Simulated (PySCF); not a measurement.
Gas-phase reaction: 3 C₃H₄ (allene) ⇌ 2 C₃H₆ (propylene) + 3 C

Energies from PySCF (xtb for GFN2), thermal terms from the rigid-rotor harmonic-oscillator model, ideal gas at 1 bar. The comparison is the NASA 1993 polynomial table, which mixes measured and estimated data. † marks an energy on the PBE0/def2-TZVP geometry and frequencies; other levels use their own. 6-31G* has spherical d functions here. Open shells (unrestricted): C (multiplicity 3, electronic degeneracy 9); the rest are closed-shell singlets. GFN2 has no spin-polarisation term. Spin-orbit splitting is ignored; it lowers the true energy and changes the entropy of C. The harmonic model lacks anharmonicity and excited electronic states, which grow with temperature; levels with a mode under 35 cm⁻¹ are left out. Internal rotation in C₃H₆ (propylene) is treated as a harmonic vibration of one conformer, which makes the entropy rough.

```
level               ΔH°(298 K), kJ  minus table  ΔG°(1800 K), kJ
------------------  --------------  -----------  ---------------
table                       1616.7            -           1110.6
BLYP/def2-TZVP†             1693.6         76.9           1182.1
GFN2-xTB                    2255.5        638.8           1753.4
HF/6-31G*                   1034.5       -582.2            514.1
HF/def2-TZVP†               1072.0       -544.7            560.5
PBE/def2-SVP                1783.9        167.2           1278.9
PBE/def2-TZVP†              1767.2        150.5           1255.8
PBE0/def2-SVP†              1685.2         68.5           1173.8
r2SCAN/def2-TZVP†           1660.8         44.1           1149.3
LDA/def2-TZVP†              1973.9        357.2           1462.5
ωB97X-V/def2-TZVP†          1609.0         -7.7           1097.5
```
